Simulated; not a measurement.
**Converging the exciton binding of SiO2 (Ima2) with the mesh**

Is the exciton binding of SiO2 (Ima2) converged in k points?

Main program and level: unnamed code; Bethe-Salpeter equation with static RPA screening on LDA, plane waves, PAW; PAW set soft_1.

### Step 1. Starting point

Symmetry: Ima2, No. 46, orthorhombic system. Conventional cell: a = 10.217 Å, b = 7.958 Å, c = 4.957 Å, α = 90.00°, β = 90.00°, γ = 90.00°. Nearest to Si lie 4 O at 1.61 to 1.62 Å. Nearest to O lie 2 Si at 1.62 Å. Nearest to O lie 2 Si at 1.61 Å. Farther neighbours and most contacts between anions are not listed.

The cell and positions come from the Crystallography Open Database and are kept as given unless a step says otherwise.

The rigid shift of the empty bands comes from a G0W0 run on this crystal that is not shown here.

### Step 2. 2×2×2 mesh, bands v18 to c8, scissors 3.295 eV, screening to 150 eV, broadening 0.15 eV

Light makes an electron and a hole together. The Bethe-Salpeter equation adds their screened attraction and their exchange, in a window of bands around the gap. The screening is rebuilt for this mesh, statically, with 327 empty bands and 150 eV, which need not match the G0W0 run that gave the shift.

Contents of input.yaml:

```yaml
crystal:
  lattice:
    - [-5.1085, 3.97895, 2.47825]
    - [5.1085, -3.97895, 2.47825]
    - [5.1085, 3.97895, -2.47825]
  atoms:
    - { symbol: Si, position: [0.8566, 0.60183, 0.45843] }
    - { symbol: Si, position: [0.1434, 0.39817, 0.54157] }
    - { symbol: Si, position: [0.8566, 0.89817, 0.75477] }
    - { symbol: Si, position: [0.1434, 0.10183, 0.24523] }
    - { symbol: O, position: [0.87536, 0.7641, 0.26992] }
    - { symbol: O, position: [0.49418, 0.60544, 0.73008] }
    - { symbol: O, position: [0.87536, 0.10544, 0.61126] }
    - { symbol: O, position: [0.49418, 0.2641, 0.38874] }
    - { symbol: O, position: [0.9661, 0.79157, 0.67453] }
    - { symbol: O, position: [0.11704, 0.29157, 0.32547] }
    - { symbol: O, position: [0.09431, 0.59431, 0.5] }
    - { symbol: O, position: [0.09431, 0.09431, 0.0] }
kpoints:
  mp_grid: { grid: [2, 2, 2] }
hamiltonian:
  xc: lda
  pseudopotentials: { kind: paw, paw: { folder: soft_1 }, xc_functional: pbe }
scf:
  occupations: { method: fixed }
gw:
  n_empty_bands: 327
  ecut_chi: 150
  qp_bands: [v1, c1]
  qp_kpoints: []
  bse:
    transition_bands: [v18, c8]
    qp_source: scissors
    spin: singlet
    broadening: 0.15
    e_max: 15
    de: 0.1
    n_excitons: 12
    scissors: 3.295
```

The run is started by

```
> dft run input.yaml --threads 3 --pin off --max-ram 92160MiB --backend cuda --events-out ev --progress --plain --runs-dir out --devices 1 --max-vram 13GiB
```

Numbers of over 12 decimals in the logs are rounded to 6 here.

Log:

```text
GPUs: using 1 of 1 available (devices: 1).
Engine: dft, x86_64-unknown-linux-gnu
Pseudopotentials: kind: paw
Pseudopotential: Si, paw, valence charge 4, recommended cutoff 420 eV (normal), soft_1/Si.paw
Pseudopotential: O, paw, valence charge 6, recommended cutoff 420 eV (normal), soft_1/O.paw
Functional definition: SPW92
  exchange = slater_x
  correlation = pw_c
device memory: the entry about to start is reckoned to put 3.6 GiB on a device that reports 63.7 GiB free (of which the cap on the GPU budget leaves the run 13.0 GiB)
GPU FFT provider: cuFFT
GPU libraries: cuBLAS 13.8.2, cuFFT 12.4.0, cuSOLVER 12.3.4
Crystal: 12 atoms, lattice volume = 201.496 Å³
Basis set: ecut = 420 eV, 3965 PW (Γ)
Bands: 44, of which v1, the nominal top of the filled ones, is band 32 counted from 1 (31 counted from 0)
Symmetry: 4 space group operations
Space group: Ima2 (ITA 46), of the structure as read, at distance tolerance 5.9e-5 Å
k-points: 5 of 8
Non-local potential: Si, projectors of the file, l = 0: 2, l = 1: 2, l = 2: 1
Non-local potential: O, projectors of the file, l = 0: 2, l = 1: 2, l = 2: 1
PAW form: soft (Blöchl's): semilocal exchange-correlation on the pseudo side does not see the compensation charge
PAW frozen core: Si, regenerated for the run's functional, and the local potential with it (the file was generated under x = pbe(κ = 0.804, μ = 0.219515), c = pbe(β = 0.066725))
PAW frozen core: O, regenerated for the run's functional, and the local potential with it (the file was generated under x = pbe(κ = 0.804, μ = 0.219515), c = pbe(β = 0.066725))
PAW one-centre angular grid: Si, 110 points (default); XC on 64 Gauss nodes
PAW one-centre angular grid: O, 110 points (default); XC on 64 Gauss nodes
Initial density: superposition of atomic densities (chi_scale 0.1, normalization cell, long waves kept (reshape's long-wave potential 0.04 eV rms))
Initial wavefunctions: pseudopotential atomic-orbital guess
GPU buffer pool allocated for 110592 grid points (all kernels)
GPU transforms: local potential and band sums: pruned to the plane-wave sphere, on 48×48×48
Functional: x = slater, c = lda
SCF iter   1: F=—  HF=-6896.828253 eV  |F-HF|=—  |Δ(HF+E_count)|=         —  Δρ=1.08e-1  dr2=2.11e1  ethr=3.10e-3  ⟨swp⟩=4.8  Hψ=909  notcnv=0  defer=41
preconditioner: auto → Resta (q_TF=auto, 2.254 Å⁻¹)  ε∞=2.4  [insulator: Δε(μ)=7.283 eV  Ē_g=17.657 eV  n_scr=44 (ndim 8)  ℏωp=20.9 eV  f_vac=0.247  ε∞_Penn≈2.4]
SCF iter   2: F=—  HF=-6890.904648 eV  |F-HF|=—  |Δ(HF+E_count)|=    5.92e0  Δρ=3.92e-2  dr2=1.25e0  ethr=3.10e-3  ⟨swp⟩=4.0  Hψ=618  notcnv=0  defer=42
SCF iter   3: F=—  HF=-6890.615052 eV  |F-HF|=—  |Δ(HF+E_count)|=   2.90e-1  Δρ=1.73e-2  dr2=3.70e-1  ethr=1.95e-3  ⟨swp⟩=3.0  Hψ=332  notcnv=0  defer=48
SCF iter   4: F=—  HF=-6890.530622 eV  |F-HF|=—  |Δ(HF+E_count)|=   8.44e-2  Δρ=1.25e-3  dr2=5.40e-3  ethr=5.78e-4  ⟨swp⟩=3.0  Hψ=371  notcnv=0  defer=50
SCF iter   5: F=—  HF=-6890.534538 eV  |F-HF|=—  |Δ(HF+E_count)|=   3.92e-3  Δρ=9.39e-4  dr2=1.58e-3  ethr=8.43e-6  ⟨swp⟩=3.2  Hψ=368  notcnv=0  defer=50
SCF iter   6: F=—  HF=-6890.534733 eV  |F-HF|=—  |Δ(HF+E_count)|=   1.95e-4  Δρ=3.69e-4  dr2=2.82e-4  ethr=2.47e-6  ⟨swp⟩=2.4  Hψ=353  notcnv=0  defer=50
SCF iter   7: F=—  HF=-6890.534929 eV  |F-HF|=—  |Δ(HF+E_count)|=   1.97e-4  Δρ=6.13e-5  dr2=1.63e-5  ethr=4.40e-7  ⟨swp⟩=2.4  Hψ=329  notcnv=0  defer=50
SCF iter   8: F=—  HF=-6890.534994 eV  |F-HF|=—  |Δ(HF+E_count)|=   6.49e-5  Δρ=1.78e-5  dr2=8.33e-7  ethr=2.54e-8  ⟨swp⟩=2.0  Hψ=316  notcnv=0  defer=46
SCF iter   9: F=—  HF=-6890.534998 eV  |F-HF|=—  |Δ(HF+E_count)|=   3.32e-6  Δρ=1.91e-5  dr2=5.52e-7  ethr=1.56e-10  ⟨swp⟩=16.0  Hψ=1329  notcnv=0
SCF iter  10: F=-6890.534998 eV  HF=-6890.534998 eV  |F-HF|=2.48e-8  |Δ(HF+E_count)|=   3.45e-9  Δρ=2.36e-6  dr2=1.04e-8  ethr=1.56e-10  ⟨swp⟩=4.0  Hψ=771  notcnv=0
SCF 1 converged in 10 iterations: F = -6890.534998 eV  dr2 = 1.04e-8
[...]
device memory: the entry about to start is reckoned to put 4.6 GiB on a device that reports 64.7 GiB free (of which the cap on the GPU budget leaves the run 13.0 GiB)
NSCF: frozen V_eff on 5 k-points
[...]
device memory: the entry about to start is reckoned to put 4.5 GiB on a device that reports 64.8 GiB free (of which the cap on the GPU budget leaves the run 13.0 GiB)
NSCF: frozen V_eff on 5 k-points
G₀W₀ screening: q 1/5
[... further progress lines ...]
BSE kernel: spin channel 1/1
BSE solve: spin channel 1/1
device memory: the entry about to start is reckoned to put 0.9 GiB on a device that reports 63.9 GiB free (of which the cap on the GPU budget leaves the run 13.0 GiB)
NSCF: frozen V_eff on 1 k-points
device memory: the entry about to start is reckoned to put 0.9 GiB on a device that reports 63.9 GiB free (of which the cap on the GPU budget leaves the run 13.0 GiB)
NSCF: frozen V_eff on 1 k-points
device memory: the entry about to start is reckoned to put 0.9 GiB on a device that reports 64.1 GiB free (of which the cap on the GPU budget leaves the run 13.0 GiB)
NSCF: frozen V_eff on 1 k-points
device memory: the entry about to start is reckoned to put 0.9 GiB on a device that reports 64.1 GiB free (of which the cap on the GPU budget leaves the run 13.0 GiB)
NSCF: frozen V_eff on 1 k-points
SCF converged after 10 iterations
Free energy (F): -6890.534998 eV
Harris-Foulkes:  -6890.534998 eV  (|F-HF|=2.48e-8)
Internal energy: -6890.534998 eV  (E = F + TS)
E sigma→0 (E₀):  -6890.534998 eV
Fermi energy:    -0.398345 eV
--- Per-component energies (eV) ---
  E_band       = -459.086249
  E_kinetic    = 1543.975207
  E_local      = -5680.352628  (includes V_loc(G=0)·N_el)
  E_nonlocal   = 527.873769
  E_hartree    = 2222.483128
  E_xc         = -789.603721
  E_vxc        = -919.852821  (∫ρ·V_xc dr)
  E_paw        = -3163.729378  (= ΣΔE_a)
  E_vpaw       = -375.703579  (= ΣTr[D̂ρ^β])
  E_aug_tail   = 0.006818  (compensation charges beyond the density's cutoff)
  E_ewald      = -1552.300889
  E_core_change = 1.112695  (= ΣΔE_core)
  E_smearing   = -0.000000  (= −TS)
  E_closure    = -0.000000  (closes the sum)
  Σ components = -6890.534998   (vs F -6890.534998, Δ=0.00e0)
--- Band table (eV; the first three rows and the last of 5) ---
  k-point 0: bands = [... 28 lower, -1.2624, -1.1083, -0.8432, -0.6821, 5.2291, 8.6751, 8.6938, 8.7506, ... 8 higher]
  k-point 1: bands = [... 28 lower, -1.1169, -1.1105, -0.7210, -0.5863, 6.2875, 6.9127, 8.5873, 8.6907, ... 8 higher]
  k-point 2: bands = [... 28 lower, -1.2985, -1.2985, -0.5638, -0.5638, 7.5775, 7.5775, 8.4628, 8.4628, ... 8 higher]
  k-point 4: bands = [... 28 lower, -1.3942, -0.9795, -0.5093, -0.4862, 7.0868, 7.1694, 7.8620, 8.0405, ... 8 higher]
--- G₀W₀: static screening alone, 8 q-points, 327 empty bands' worth ---
  eigenvalues of the whole cell's RPA ε∞ on this k-mesh (on a slab, of 1 + 4πα/V) = 1.9663, 2.0272, 2.0769; static W/v taken at q = 0 is 0.492261
  bands read: the sum over 359 bands ends inside a degenerate multiplet in 1 slot, whose members it reads at an even weight; the widest, k=2: bands 359 to 360 (counted from 1) at 1/2 each
  no quasiparticle row is asked (gw.qp_kpoints: []): no self-energy is formed
--- BSE, the full Hamiltonian: transition bands 15..40 (1-based), QP source scissors Δ = 3.2950 eV, η = 0.1500 eV ---
  direct gap over the transition bands E_g = 9.2062 eV
  independent-particle ε₂ (isotropic): the first peak in photon energy that reaches 0.5 of the largest value on the photon grid stands at 12.8000 eV
  singlet: D = 1152 transitions (at most N_k N_v N_c = 8·18·8), matrices of 5.31 MB by symmetry, their asymmetry as assembled 8.61e-10
    solver: dense (1152 poles)
    ε₂ (isotropic): the first peak in photon energy that reaches 0.5 of the largest value on the photon grid stands at 9.0000 eV
    lowest excitons Ω (binding E_g − Ω): Ω1 = 7.3908 eV (1.8153 eV) Ω2 = 7.6112 eV (1.5950 eV) Ω3 = 7.8118 eV (1.3944 eV)
```

Elapsed: 9.8 s, on 1 × NVIDIA H100 80GB HBM3 (shared by 6 runs) with 3 threads of AMD EPYC 7R13 (Zen 3), shared host; peak memory 1.4 GiB.

This step gave:

```
RPA ε∞ on this mesh (eigenvalues)                              : 1.966, 2.027, 2.077
lowest singlet exciton                                         : 7.391 eV
binding of the lowest state below the direct gap               : 1.815 eV
first strong exciton (over a fiftieth of the strongest listed) : 8.320 eV
direct gap of the transition levels                            : 9.206 eV
transitions in the window                                      : 1152
```

The binding is 1.1 times the screened Coulomb term of one mesh cell (1.72 eV), so it is not shown settled.

The lowest singlet stands at 7.391 eV, 1.815 eV under the least direct gap on its mesh.

The ε₂ has structure finer than the step of the table below, so its rows give means over 0.5 eV, whole bins alone (the curve runs from 0 to 15 eV). Peaks (eV: height): BSE xx 9.00: 3.50, 10.10: 3.15; BSE yy 9.00: 3.43, 10.10: 3.42, 12.50: 1.14; BSE zz 8.70: 4.34, 10.00: 3.03, 11.90: 1.41; no interaction, no local fields xx 12.80: 3.75; no interaction, no local fields yy 10.70: 0.805, 13.00: 2.74, 14.10: 1.80.

Lorentzian half-width 0.15 eV; transition window only. Limits: finite bands, cutoff and mesh; coarse k mesh; exciton not shown settled in the k mesh. Table of ε₂ by photon energy; means over each step:

```
photon energy (eV)   BSE xx   BSE yy   BSE zz  no interaction, no local fields xx  no interaction, no local fields yy  no interaction, no local fields zz
               0.5   6.9e-4   6.0e-4   7.6e-4                              3.3e-4                              3.1e-4                              3.5e-4
               1.0  0.00140  0.00122  0.00154                              6.6e-4                              6.3e-4                              7.1e-4
               1.5  0.00215  0.00187  0.00237                             0.00100                              9.7e-4                             0.00108
               2.0  0.00298  0.00258  0.00329                             0.00137                             0.00132                             0.00148
               2.5  0.00391  0.00339  0.00433                             0.00176                             0.00169                             0.00190
               3.0  0.00500  0.00432  0.00555                             0.00219                             0.00210                             0.00236
               3.5  0.00631  0.00543  0.00703                             0.00266                             0.00256                             0.00288
               4.0  0.00793  0.00679  0.00888                             0.00320                             0.00307                             0.00347
               4.5   0.0100  0.00851   0.0113                             0.00381                             0.00367                             0.00414
               5.0   0.0128   0.0108   0.0145                             0.00454                             0.00436                             0.00494
               5.5   0.0166   0.0139   0.0191                             0.00540                             0.00519                             0.00590
               6.0   0.0224   0.0186   0.0261                             0.00645                             0.00620                             0.00708
               6.5   0.0319   0.0262   0.0378                             0.00776                             0.00746                             0.00856
               7.0   0.0505   0.0459   0.0604                             0.00945                             0.00909                              0.0105
               7.5    0.109   0.0882    0.122                              0.0117                              0.0113                              0.0131
               8.0    0.341    0.134    0.369                              0.0148                              0.0143                              0.0167
               8.5    0.839    0.489     2.28                              0.0196                              0.0192                              0.0223
               9.0     2.37     2.22     1.86                              0.0280                              0.0331                              0.0320
               9.5     1.18    0.781     1.05                              0.0463                              0.0441                              0.0537
              10.0     2.48     2.29     2.26                               0.137                              0.0825                               0.136
              10.5     1.48     1.40     1.15                               0.324                               0.378                               0.657
              11.0    0.952    0.830    0.977                               0.504                               0.455                               0.494
              11.5    0.760    0.771    0.988                               0.732                               0.627                                1.01
              12.0    0.723    0.995     1.25                               0.903                                1.08                                1.46
              12.5    0.966     1.05    0.909                                2.12                                1.96                                1.79
              13.0    0.774    0.733    0.790                                2.80                                2.37                                1.80
              13.5    0.462    0.609    0.517                                1.69                                1.49                                1.79
              14.0    0.534    0.562    0.331                                1.17                                1.57                                1.72
              14.5    0.382    0.469    0.246                                1.19                                1.25                                1.47
```

### Step 3. 4×4×4 mesh, bands v17 to c8, scissors 3.295 eV, screening to 150 eV, broadening 0.15 eV

input.yaml, as its differences from that of step 2:

```diff
@@ -19,3 +19,3 @@
 kpoints:
-  mp_grid: { grid: [2, 2, 2] }
+  mp_grid: { grid: [4, 4, 4] }
 hamiltonian:
@@ -31,5 +31,5 @@
   bse:
-    transition_bands: [v18, c8]
+    transition_bands: [v17, c8]
     qp_source: scissors
-    spin: singlet
+    spin: both
     broadening: 0.15
```

Log:

```text
GPUs: using 1 of 1 available (devices: 1).
[...]
GPU FFT provider: cuFFT
GPU libraries: cuBLAS 13.8.2, cuFFT 12.4.0, cuSOLVER 12.3.4
Crystal: 12 atoms, lattice volume = 201.496 Å³
Basis set: ecut = 420 eV, 3965 PW (Γ)
Bands: 44, of which v1, the nominal top of the filled ones, is band 32 counted from 1 (31 counted from 0)
Symmetry: 4 space group operations
[...]
k-points: 18 of 64 (time reversal used)
[...]
GPU buffer pool allocated for 110592 grid points (all kernels)
[...]
SCF iter   1: F=—  HF=-6896.831460 eV  |F-HF|=—  |Δ(HF+E_count)|=         —  Δρ=1.08e-1  dr2=2.11e1  ethr=3.10e-3  ⟨swp⟩=4.9  Hψ=3246  notcnv=0  defer=148
[...]
SCF iter  10: F=-6890.542976 eV  HF=-6890.542976 eV  |F-HF|=8.23e-9  |Δ(HF+E_count)|=   1.98e-8  Δρ=3.17e-6  dr2=1.64e-8  ethr=1.56e-10  ⟨swp⟩=4.1  Hψ=2402  notcnv=0
SCF 1 converged in 10 iterations: F = -6890.542976 eV  dr2 = 1.64e-8
[...]
Fermi energy:    -0.399585 eV
[...]
--- Band table (eV; the first three rows and the last of 18) ---
  k-point 0: bands = [... 28 lower, -1.2637, -1.1095, -0.8448, -0.6832, 5.2285, 8.6747, 8.6933, 8.7502, ... 8 higher]
  k-point 1: bands = [... 28 lower, -1.2822, -1.0408, -0.8134, -0.6249, 5.5983, 7.8210, 8.6565, 8.7221, ... 8 higher]
  k-point 2: bands = [... 28 lower, -1.1184, -1.1121, -0.7222, -0.5875, 6.2869, 6.9121, 8.5869, 8.6902, ... 8 higher]
  k-point 17: bands = [... 28 lower, -1.3955, -0.9810, -0.5105, -0.4875, 7.0862, 7.1689, 7.8616, 8.0395, ... 8 higher]
--- G₀W₀: static screening alone, 64 q-points, 327 empty bands' worth ---
[...]
no quasiparticle row is asked (gw.qp_kpoints: []): no self-energy is formed
[...]
direct gap over the transition bands E_g = 9.2067 eV
[...]
solver: dense (8736 poles)
[...]
triplet (exchange-off; dark — its exciton energies are the physical product): D = 8736 transitions (at most N_k N_v N_c = 64·18·8), matrices of 305.32 MB by symmetry, their asymmetry as assembled 1.54e-10
    solver: dense (8736 poles)
[...]
[key lines of the parts left out:]
SCF converged after 10 iterations
Free energy (F): -6890.542976 eV
```

Elapsed: 69 s, on 1 × NVIDIA H100 80GB HBM3 (shared by 6 runs) with 3 threads; peak memory 3.1 GiB; 2.4 min of CPU time.

Numbers from this step:

```
RPA ε∞ on this mesh (eigenvalues)                              : 1.965, 2.024, 2.060
lowest singlet exciton                                         : 7.664 eV
binding of the lowest state below the direct gap               : 1.542 eV
first strong exciton (over a fiftieth of the strongest listed) : 7.664 eV
direct gap of the transition levels                            : 9.207 eV
transitions in the window                                      : 8736
lowest triplet exciton                                         : 7.428 eV
triplet binding                                                : 1.779 eV
```

The binding is 1.8 times the screened Coulomb term of one mesh cell (0.86 eV), so it is not shown settled.

The lowest singlet stands at 7.664 eV, 1.542 eV under the least direct gap on its mesh; the first exciton run gave 7.391 eV and 1.815 eV.

[end of part 1 of 2]

[Paths, hosts, dates, memory and timing lines, banners, echoed tables and standing remarks are left out of the program output.]

[Logs are printed without paths, hosts, clocks, repeated set-up lines and the standing remarks that a program may print on its own settings, such as how far it seeks lower states.]

[Runs of the session that timed out or met a known fault of the program may be left out.]

[Cells called generated may have been cut or substituted from an entry of the Crystallography Open Database or the Materials Project.]

[Hosts, paths, dates, database ids (printed as entryN), source tags and the programs' standing remarks are cut or masked in the printed files.]
